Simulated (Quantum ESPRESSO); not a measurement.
Cs$_{2}$YTlBr$_{6}$, space group Fm-3m (No. 225):

```yaml
crystal:
  lattice:
    - [0.00000, 6.02216, 6.02216]
    - [6.02216, 0.00000, 6.02216]
    - [6.02216, 6.02216, 0.00000]
  atoms:
    - { symbol: Cs, position: [0.75000, 0.75000, 0.75000] }
    - { symbol: Cs, position: [0.25000, 0.25000, 0.25000] }
    - { symbol: Y, position: [0.00000, 0.00000, 0.00000] }
    - { symbol: Tl, position: [0.50000, 0.50000, 0.50000] }
    - { symbol: Br, position: [0.76742, 0.23258, 0.23258] }
    - { symbol: Br, position: [0.23258, 0.76742, 0.76742] }
    - { symbol: Br, position: [0.23258, 0.76742, 0.23258] }
    - { symbol: Br, position: [0.76742, 0.23258, 0.76742] }
    - { symbol: Br, position: [0.23258, 0.23258, 0.76742] }
    - { symbol: Br, position: [0.76742, 0.76742, 0.23258] }
```
The cell comes from the Materials Project (a computed structure). It is Cs2YTlBr6 in Fm-3m; whether this form has been observed was not checked. Stability against distortions was not tested. The run has no spin polarisation.

| site | Wyckoff letter | site symmetry |
|---|---|---|
| Cs | c | -43m |
| Y | a | m-3m |
| Tl | b | m-3m |
| Br | e | 4mm |

Cores are frozen. Against all-electron runs on small test molecules, this scheme's |Vzz| missed by −5 % on Br.

**Question.** Where does symmetry force the field gradient to vanish or to be axial, and what does PBE PAW (JTH datasets; density from pw.x of a modified build of Quantum ESPRESSO, gradients reconstructed from it by a script) give?

**Answer.** 
```csv
site,by symmetry,Vzz (a.u.),η_Q
Cs,vanishes (cubic site),0,–
Y,vanishes (cubic site),0,–
Tl,vanishes (cubic site),0,–
Br,"axial, η = 0 (an axis of order 3 or more)",1.113,0.00
```
